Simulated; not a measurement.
DFT, PBE, plane waves, the program's default PAW files: K2TiF6, atoms displaced (from the phase in space group 164, mp-3970) (F6K2Ti), 9 atoms, spin-polarised from a ferromagnetic start (1 μB on Ti), ending non-magnetic. Basis and mesh were picked for this test and aren't claimed converged.

```
Quantity                                                            Value
---------------------------------------  --------------------------------
cell                                     5.69, 5.69, 4.59 Å; 90, 90, 120°
distance to the nearest atom                               1.82 to 2.72 Å
task                                                         single point
k mesh                                                              4×4×4
hamiltonian.xc                                                        pbe
kind of files                                                         paw
scf.occupations.method                                        fermi_dirac
scf.occupations.width                                             0.05 eV
output.forces                                                        true
magnetization.spin_polarized                                         true
binding of workers (--pin)                                            off
k-point pools (--kpoint-pools)                                          1
memory maximum (--max-ram)                                           8GiB
accuracy                                                 medium (default)
basis.precision                                            auto (default)
basis.xc_grid                                                 2 (default)
scf.eigensolver.kind                                       auto (default)
scf.convergence.dr2_threshold                             1e-07 (default)
scf.lower_state_search                                    light (default)
k-points after symmetry (for each spin)                                36
bands at the start                                                     46
electrons                                                              72
plane waves at Γ                                                     2535
cutoff (eV)                                                           420
FFT grid                                                         40×40×32
symmetry operations                                                     1
```

Settings of this run: scf.mixing.algorithm = anderson, scf.mixing.preconditioner = auto, scf.mixing.ndim = 1, scf.algorithm = auto; 4 threads.

```tsv
iteration	dr2 (eV)	Hψ
1	1.52e1	15060
2	4.21e0	6625
3	1.99e0	5877
4	1.09e0	3682
5	6.59e-1	3682
6	4.05e-1	3738
7	2.55e-1	3732
8	1.63e-1	3720
9	1.06e-1	3365
10	6.92e-2	3336
11	4.56e-2	3357
12	3.02e-2	3341
13	2.01e-2	3334
14	1.34e-2	3321
…	…	…
23	3.85e-4	3325
24	2.62e-4	3327
25	1.78e-4	3325
26	1.21e-4	3314
27	8.26e-5	3314
28	5.63e-5	3315
29	3.85e-5	3318
30	2.63e-5	3313
…	…	…
38	1.30e-6	3316
39	9.00e-7	3315
40	6.21e-7	3315
41	4.29e-7	3312
42	2.97e-7	3312
43	2.05e-7	3312
44	1.42e-7	3314
45	9.84e-8	6200
```

It converged after 45 SCF iterations (all cycles of the run, searches included).

Task: The cycle is slow. Which setting should be changed?

Result: This is not unique; one that fits is scf.mixing.ndim = not set (14 SCF iterations (all cycles of the run, searches included)) or scf.mixing.ndim = 4 (14 SCF iterations (all cycles of the run, searches included)) or scf.mixing.ndim = 16 (14 SCF iterations (all cycles of the run, searches included)), all else kept. The first change moves the result by: energy under 0.001 meV/atom, forces (largest component) 0.048 meV/Å, magnetization equal as printed, absolute magnetization under 0.001 μB/atom. Counts are of single runs.

Keys are those of the program.
